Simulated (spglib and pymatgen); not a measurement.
# Cs2CuBiCl6 structure problem

An unreduced description of a crystal follows.

```cif
data_BiCl6Cs2Cu
_chemical_formula_sum 'Bi1 Cl6 Cs2 Cu1'
_space_group_name_H-M_alt 'P 1'
_space_group_IT_number 1
_cell_length_a 7.51680
_cell_length_b 13.01948
_cell_length_c 10.63036
_cell_angle_alpha 65.905
_cell_angle_beta 45.000
_cell_angle_gamma 30.000
loop_
_space_group_symop_operation_xyz
  'x, y, z'
loop_
_atom_site_label
_atom_site_type_symbol
_atom_site_fract_x
_atom_site_fract_y
_atom_site_fract_z
_atom_site_occupancy
Bi1 Bi 0.63035 0.03428 0.70206 1
Cl1 Cl 0.63035 0.03428 0.96120 1
Cl2 Cl 0.63035 0.03428 0.44292 1
Cl3 Cl 0.59379 0.55256 0.96120 1
Cl4 Cl 0.66691 0.51600 0.44292 1
Cl5 Cl 0.11207 0.03428 0.96120 1
Cl6 Cl 0.14863 0.03428 0.44292 1
Cs1 Cs 0.13035 0.53428 0.45206 1
Cs2 Cs 0.13035 0.53428 0.95206 1
Cu1 Cu 0.63035 0.03428 0.20206 1
```

Q: Reduce this cell to its standard setting and name the space group.

A: Cubic, point group m-3m, Pearson symbol cF40; the primitive cell holds 10 atoms. Sites, in one of the equivalent choices of origin:

Space group Fm-3m (No. 225); a = 10.630 Å, b = 10.630 Å, c = 10.630 Å, α = 90.00°, β = 90.00°, γ = 90.00°

| atom | site | symmetry | x | y | z |
|---|---|---|---|---|---|
| Cs | 8c | -43m | 0.2500 | 0.2500 | 0.2500 |
| Cu | 4b | m-3m | 0.5000 | 0.5000 | 0.5000 |
| Bi | 4a | m-3m | 0.0000 | 0.0000 | 0.0000 |
| Cl | 24e | 4m.m | 0.0000 | 0.0000 | 0.2591 |

Structure: Materials Project mp-1111471, relaxed with DFT. (spglib and pymatgen; tolerance 0.01 Å.)
